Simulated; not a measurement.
Calculation: frozen-core CCSD(T)/cc-pVTZ // TPSSh-D3(BJ)/def2-TZVP run with an electronic-structure code.

Input for the program:
```yaml
crystal:
  periodic: [false, false, false]
  atoms:
    - { symbol: Al, position_ang: [-0.00043, 0.551078, -0.000001] }
    - { symbol: H, position_ang: [-1.370329, -0.276365, 0.000005] }
    - { symbol: H, position_ang: [1.37075, -0.27424, -0.000004] }
basis:
  gaussian: { orbitals: cc-pVTZ }
correlation:
  method: ccsd_t
magnetization:
  spin_polarized: true
  initial_magnetization: 1
```

Output:

```
Functional definition: HF
367 factors; integrals over basis functions are off by at most 7.9e-4 eV
mean field evaluation 1: about -6612.6567 eV, gradient 6.3e0 eV
mean field evaluation 2: about -6612.6603 eV, gradient 6.3e0 eV
mean field evaluation 4: about -6613.3460 eV, gradient 6.8e-1 eV
mean field evaluation 8: about -6613.3597 eV, gradient 4.1e-3 eV
mean field evaluation 16: about -6613.3521 eV, gradient 2.9e-1 eV
mean field evaluation 32: about -6611.2170 eV, gradient 2.1e0 eV
mean field -6613.35966284 eV, -243.0364849132 hartree, gradient 1.0e-6 eV, S^2 0.754318; 1 other end points of the search recorded, 0 dependent functions left out
determinant -6613.35966284 eV, -243.0364849132 hartree, with singles and doubles -6615.80173654 eV, -243.1262294664 hartree
determinant -6611.35033289 eV, -242.9626433994 hartree, with singles and doubles -6614.01145179 eV, -243.0604377151 hartree
5 core orbitals not correlated
reference -6613.35966284 eV, -243.0364849132 hartree; 3, 2 occupied and 54, 55 virtual orbitals, 367 factors
second order -1.84889786 eV of doubles, -0.00000000 eV of singles
cycle   1  -2.35479101 eV  change   -1.8e-1 eV  update   1.8e-2
cycle   2  -2.35963140 eV  change   -4.8e-3 eV  update   5.3e-3
cycle   3  -2.36283936 eV  change   -3.2e-3 eV  update   2.2e-3
cycle   4  -2.36399947 eV  change   -1.2e-3 eV  update   6.5e-4
cycle   5  -2.36416129 eV  change   -1.6e-4 eV  update   2.2e-4
cycle   6  -2.36419244 eV  change   -3.1e-5 eV  update   9.0e-5
cycle   7  -2.36422027 eV  change   -2.8e-5 eV  update   3.2e-5
cycle   8  -2.36422181 eV  change   -1.5e-6 eV  update   9.5e-6
cycle   9  -2.36422074 eV  change    1.1e-6 eV  update   2.9e-6
perturbative correction -0.04135689 eV, -0.0015198376 hartree
Total energy: -6615.76524047 eV, -243.1248882604 hartree
```

Cost: very roughly 2.1 core-seconds.
